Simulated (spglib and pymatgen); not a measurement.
A powder of Bi$_{2}$PdPt is trigonal.

Simulated powder pattern, Cu Kα, λ = 1.54184 Å (kinematic, ideal powder, no thermal factors, no anomalous dispersion; the 18 strongest lines at most, above 1 %, up to 2θ = 90°):

```
2θ (°)  I/Imax (%)
------  ----------
15.75          4.5
23.73          6.1
28.61          100
31.81          1.1
40.07           81
41.73           71
44.87          2.3
51.38           21
53.41          1.8
54.73           18
59.24           26
66.48          6.1
68.26           18
71.11          8.4
75.06           26
76.18           13
81.64           21
85.98           11
```

What lattice and cell parameters give these lines?

Centring P, a = 4.329 Å, b = 4.329 Å, c = 5.626 Å, α = 90.00°, β = 90.00°, γ = 120.00°. Lines: 15.75° (0001), 23.73° (1 0 -1 0), 28.61° (0 1 -1 1)+(1 0 -1 1), 31.81° (0002), 40.07° (0 1 -1 2)+(1 0 -1 2), 41.73° (1 1 -2 0), 44.87° (1 1 -2 1), 51.38° (2 0 -2 1)+(0 2 -2 1), 53.41° (1 1 -2 2), 54.73° (1 0 -1 3)+(0 1 -1 3), 59.24° (2 0 -2 2)+(0 2 -2 2), 66.48° (0004), 68.26° (1 2 -3 1)+(2 1 -3 1), 71.11° (0 2 -2 3)+(2 0 -2 3), 75.06° (1 2 -3 2)+(2 1 -3 2), 76.18° (3 0 -3 0), 81.64° (1 1 -2 4), 85.98° (2 1 -3 3)+(1 2 -3 3). The structure behind the pattern has space group P-3m1 (No. 164); the lines alone need not fix it.

Coordinates from mp-1227322 of the Materials Project (computed, not measured). Analysis: spglib and pymatgen, 0.01 Å.
